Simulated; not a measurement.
Input for the program: R-PBE0/def2-TZVPPD on C2H6 (SMILES CC) with ghost functions, monomers drawn apart or pushed together. Files ending in .json are basis or fitting sets from the Basis Set Exchange.

Input for the program:
```yaml
crystal:
  periodic: [false, false, false]
  atoms:
    - {symbol: C, position_ang: [0.53769865, 0.11398975, 5.87864452]}
    - {symbol: C, position_ang: [-0.85615754, -0.48690735, 6.03436685]}
    - {symbol: H, position_ang: [1.01496105, 0.26908079, 6.84826769]}
    - {symbol: H, position_ang: [0.49745420, 1.08081765, 5.37302150]}
    - {symbol: H, position_ang: [1.18949160, -0.53835079, 5.29381970]}
    - {symbol: H, position_ang: [-0.81654667, -1.45865920, 6.53060421]}
    - {symbol: H, position_ang: [-1.33719066, -0.62813485, 5.06484892]}
    - {symbol: H, position_ang: [-1.50214341, 0.16160779, 6.62933648]}
basis:
  gaussian:
    orbitals: def2-TZVPPD.json
    ghost_atoms:
      - {symbol: P, position_ang: [0.13237967, 0.29905406, 0.72384090]}
      - {symbol: H, position_ang: [0.40506531, -0.00991112, -0.63407021]}
      - {symbol: H, position_ang: [1.44015577, 0.79083580, 0.96529953]}
      - {symbol: H, position_ang: [0.44821346, -1.00758304, 1.17497354]}
hamiltonian:
  xc: {name: PBE0}
scf: {lower_state_search: off}
```

The log:

```
WARN dft: RAYON_NUM_THREADS=1 ignored (pool sized by the plan → 1); use --threads N
Functional definition: PBE0
these checks for a lower state are left out or cut short: stability, starts, cluster_reference, orbital_swaps, neighbouring_geometries, increment
integrals: 0.15 GiB planned
1169 factors; their error is unknown
mean field: 1.41 GiB planned
mean field evaluation 1: about -2163.5173 eV, gradient 5.4e1 eV
mean field evaluation 2: about -2160.9252 eV, gradient 6.0e1 eV
mean field evaluation 4: about -2170.1844 eV, gradient 5.8e-1 eV
mean field evaluation 8: about -2170.1656 eV, gradient 7.4e-3 eV
mean field -2170.16557626 eV, -79.7521139364 hartree, gradient 9.5e-7 eV, S^2 0.000000; 0 other end points of the search recorded, 0 dependent functions left out
reference -2170.16560499 eV, -79.7521149923 hartree; 9, 9 occupied and 266, 266 virtual orbitals, 1169 factors
Total energy: -2170.16560499 eV, -79.7521149923 hartree
Checks for a lower state left out: stability, starts, cluster_reference, orbital_swaps, neighbouring_geometries, increment
```

Self-consistency was reached.

Cost: about 5 core-seconds (a rough figure).
